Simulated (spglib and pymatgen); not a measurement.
La₂BiO₂ in I4/mmm

Space group I4/mmm (No. 139); a = 4.074 Å, b = 4.074 Å, c = 14.207 Å, α = 90.00°, β = 90.00°, γ = 90.00°

| atom | site | symmetry | x | y | z |
|---|---|---|---|---|---|
| La | 4e | 4mm | 0.0000 | 0.0000 | 0.3353 |
| Bi | 2a | 4/mmm | 0.0000 | 0.0000 | 0.0000 |
| O | 4d | -4m2 | 0.0000 | 0.5000 | 0.2500 |

### Question
Do the factor-group analysis of the Γ-point phonons.

### Answer
Point group 4/mmm, 5 atoms in the primitive cell, 15 modes. Γ = A1g + B1g + 2Eg + 3A2u + 3Eu. Acoustic: A2u + Eu. IR active: 2A2u + 2Eu. Raman active: A1g + B1g + 2Eg. Silent: none. (Labels as in phonopy's character tables, standard setting.)

Structure: Materials Project mp-1070601, relaxed with DFT. By spglib and pymatgen, symprec 0.01 Å.
